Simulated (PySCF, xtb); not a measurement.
C₂HF₄, SMILES [C](F)(C(F)F)F, multiplicity 2. The values are those of a single conformer.

Harmonic wavenumbers (cm⁻¹) from xtb with GFN2-xTB at its own minimum, in rising order: 44, 178, 220, 364, 479, 505, 615, 838, 970, 1049, 1178, 1226, 1267, 1304, 2899.

Task: What does B3LYP-D3(BJ)/def2-SVP (PySCF 2.14.0) give at its own minimum? (An estimate is asked for; the answer gives what the named calculation found.)

Result: 63, 213, 232, 412, 545, 605, 742, 885, 1091, 1160, 1267, 1354, 1378, 1449, 3086. Paired by order, the mean absolute difference is 90 cm⁻¹ and the zero-point energies are 18.8 and 20.7 kcal/mol.
